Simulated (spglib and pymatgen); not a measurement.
La3Nd in I4/mmm

Space group I4/mmm (No. 139); a = b = 5.2971 Å, c = 10.4981 Å, α = β = γ = 90.00°

```csv
atom,site,symmetry,x,y,z
La,4d,-4m2,0.0000,0.5000,0.2500
La,2b,4/mmm,0.0000,0.0000,0.5000
Nd,2a,4/mmm,0.0000,0.0000,0.0000
```

In the conventional cell, repeated periodically, the La atom at (0.0000, 0.0000, 0.5000) of the first cell is replaced by Sc; no atom relaxes.

Task: What space group results, and how do the sites split?

Result: Tetragonal, point group 4/mmm (order 16, from 16), Pearson symbol tP8. Geometry alone; nothing is said of energy. Sites in one of the equivalent settings:

Space group P4/mmm (No. 123); a = b = 5.297 Å, c = 10.498 Å, α = β = γ = 90.00°

```
atom  site  symmetry       x       y       z
----  ----  --------  ------  ------  ------
La      4i      2mm.  0.0000  0.5000  0.2500
La      1c     4/mmm  0.5000  0.5000  0.0000
Nd      1a     4/mmm  0.0000  0.0000  0.0000
Sc      1b     4/mmm  0.0000  0.0000  0.5000
Nd      1d     4/mmm  0.5000  0.5000  0.5000
```

Coordinates from mp-1185150 of the Materials Project (computed, not measured). (spglib and pymatgen; tolerance 0.01 Å.)
